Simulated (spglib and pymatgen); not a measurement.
**V(CrSi3)2: one structure**

An unreduced description of a crystal follows.

```cif
data_Cr2Si6V
_chemical_formula_sum 'Cr2 Si6 V1'
_space_group_name_H-M_alt 'P 1'
_space_group_IT_number 1
_cell_length_a 10.00088
_cell_length_b 4.46833
_cell_length_c 7.73097
_cell_angle_alpha 30.108
_cell_angle_beta 39.373
_cell_angle_gamma 48.031
loop_
_space_group_symop_operation_xyz
  'x, y, z'
loop_
_atom_site_label
_atom_site_type_symbol
_atom_site_fract_x
_atom_site_fract_y
_atom_site_fract_z
_atom_site_occupancy
Cr1 Cr 0.22168 0.99680 0.28903 1
Cr2 Cr 0.55050 0.99680 0.46021 1
Si1 Si 0.88609 0.49680 0.78941 1
Si2 Si 0.22022 0.98962 0.96129 1
Si3 Si 0.22022 0.00398 0.61969 1
Si4 Si 0.88609 0.49680 0.45983 1
Si5 Si 0.55196 0.00398 0.12237 1
Si6 Si 0.55196 0.98962 0.79513 1
V1 V 0.88609 0.49680 0.12462 1
```

Problem. Determine the space group and list the independent atoms.

Solution. Orthorhombic, point group 222, Pearson symbol oS18; the primitive cell holds 9 atoms. Sites, in one of the equivalent choices of origin:

Space group C222 (No. 21); a = 4.483 Å, b = 7.731 Å, c = 6.344 Å, α = β = γ = 90.00°

| atom | site | symmetry | x | y | z |
|---|---|---|---|---|---|
| V | 2b | 222 | 0.0000 | 0.5000 | 0.0000 |
| Cr | 4k | ..2 | 0.2500 | 0.2500 | 0.3356 |
| Si | 4g | .2. | 0.0000 | 0.1648 | 0.0000 |
| Si | 8l | 1 | 0.2464 | 0.0828 | 0.6659 |

Structure: Materials Project mp-1216563, relaxed with DFT. Worked out with spglib and pymatgen to 0.01 Å.
